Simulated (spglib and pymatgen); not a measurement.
```yaml
crystal:
  lattice:
    - [3.83920, 0.00000, 0.00000]
    - [0.00000, 3.83920, 0.00000]
    - [0.00000, 0.00000, 3.83920]
  atoms:
    - { symbol: K, position: [0.00000, 0.00000, 0.00000] }
    - { symbol: Cl, position: [0.50000, 0.50000, 0.50000] }
```

### Question
Give it as an XYZ file.

### Answer

```xyz
2
Lattice="3.8392 0.0000 0.0000 0.0000 3.8392 0.0000 0.0000 0.0000 3.8392" Properties=species:S:1:pos:R:3 pbc="T T T"
K      0.0000     0.0000     0.0000
Cl     1.9196     1.9196     1.9196
```

Structure: Materials Project mp-23289, relaxed with DFT. Analysis: spglib and pymatgen, 0.01 Å.
